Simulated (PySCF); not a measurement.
Gas-phase reaction: 2 AlClF2 = 2 AlClF + F2

Energies from PySCF (xtb for GFN2), thermal terms from the rigid-rotor harmonic-oscillator model, ideal gas at 1 bar. The comparison is the NASA 1993 polynomial table, which mixes measured and estimated data. After a fit of one offset per element over all species, the range-separated, M06-2X, PBE0/def2-QZVP and CCSD(T)/def2-TZVPP enthalpies, where run, lie to one side of the table for AlClF (+54 kJ/mol): a fault of the table's entry, another state or a shared error of the levels is possible; this was not checked at source. † marks an energy on the PBE0/def2-TZVP geometry and frequencies; other levels use their own. CCSD(T) freezes the core. Open shells (unrestricted): AlClF (multiplicity 2); the rest are closed-shell singlets. GFN2 has no spin-polarisation term. For this reaction the table lies outside the span of B3LYP, CCSD(T), M06-2X, MP2, PBE0, r2SCAN, ωB97M-V, ωB97X-V in their largest bases here; which side is off was not settled. CCSD(T) isn't extrapolated to the basis-set limit; its ΔH°(298 K) is 1114.6 kJ in def2-SVP and 1134.8 kJ in def2-TZVPP. The harmonic model lacks anharmonicity and excited electronic states, which grow with temperature; levels with a mode under 35 cm⁻¹ are left out. The table's entry may be an old estimate for AlClF2, AlClF (not checked at source).

log10 K (1 bar standard state):

```json
[
 {"T (K)": "800", "table": "-57.6", "CCSD(T)/def2-TZVPP†": "-65.3", "GFN2-xTB": "-58.9", "HF/def2-TZVP†": "-63.7", "M06-2X/def2-TZVP†": "-64.7"},
 {"T (K)": "1000", "table": "-44.4", "CCSD(T)/def2-TZVPP†": "-50.5", "GFN2-xTB": "-45.4", "HF/def2-TZVP†": "-49.3", "M06-2X/def2-TZVP†": "-50.1"},
 {"T (K)": "1200", "table": "-35.6", "CCSD(T)/def2-TZVPP†": "-40.7", "GFN2-xTB": "-36.4", "HF/def2-TZVP†": "-39.7", "M06-2X/def2-TZVP†": "-40.3"},
 {"T (K)": "1400", "table": "-29.3", "CCSD(T)/def2-TZVPP†": "-33.7", "GFN2-xTB": "-30.0", "HF/def2-TZVP†": "-32.8", "M06-2X/def2-TZVP†": "-33.4"},
 {"T (K)": "1600", "table": "-24.6", "CCSD(T)/def2-TZVPP†": "-28.5", "GFN2-xTB": "-25.2", "HF/def2-TZVP†": "-27.7", "M06-2X/def2-TZVP†": "-28.2"}
]
```
Ten kJ in ΔG° is worth 0.65 decades in K at 800 K and 0.33 at 1600 K.
